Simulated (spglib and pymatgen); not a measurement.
Total pair distribution g(r) of the ideal crystal, all pairs weighted alike, broadened by a Gaussian of σ = 0.08 Å:

(r (Å), g(r)): (2.3, 0.00); (2.4, 0.03); (2.5, 0.36); (2.6, 1.21); (2.7, 1.01); (2.8, 0.22); (2.9, 0.01); (3.0, 0.00); (3.1, 0.00); (3.2, 0.00); (3.3, 0.00); (3.4, 0.02); (3.5, 0.26); (3.6, 1.44); (3.7, 3.20); (3.8, 3.81); (3.9, 3.68); (4.0, 2.95); (4.1, 2.04); (4.2, 2.28); (4.3, 2.14); (4.4, 1.19); (4.5, 0.88); (4.6, 0.80); (4.7, 0.55); (4.8, 0.22); (4.9, 0.03); (5.0, 0.07); (5.1, 0.32); (5.2, 0.36); (5.3, 0.33); (5.4, 0.49); (5.5, 1.04); (5.6, 1.49); (5.7, 0.79); (5.8, 0.33); (5.9, 0.55); (6.0, 0.43)

Task: Which structure gives this pair distribution?
A) Rb6AlSb3, P2₁/m (No. 11), a = 10.7657 Å, b = 6.2722 Å, c = 12.4374 Å, α = γ = 90.00°, β = 100.74°
B) Ca5(AlSb3)2, Pbam (No. 55), a = 12.1161 Å, b = 14.1092 Å, c = 4.4834 Å, α = β = γ = 90.00°
C) KAlSb4, Pnma (No. 62), a = 10.5286 Å, b = 4.2542 Å, c = 18.1166 Å, α = β = γ = 90.00°
D) Rb2Zn5Sb4, Cmcm (No. 63), a = 12.4365 Å, b = 7.6056 Å, c = 12.4821 Å, α = β = γ = 90.00°

Result: A, Rb6AlSb3, P2₁/m (No. 11), a = 10.7657 Å, b = 6.2722 Å, c = 12.4374 Å, α = γ = 90.00°, β = 100.74°

Other candidates: KAlSb4, DFT-relaxed, Materials Project mp-29373; Ca5(AlSb3)2, DFT-relaxed, Materials Project mp-8439; Rb2Zn5Sb4, DFT-relaxed, Materials Project mp-1190975.

Coordinates from mp-9698 of the Materials Project (computed, not measured). Analysis: spglib and pymatgen, 0.01 Å.
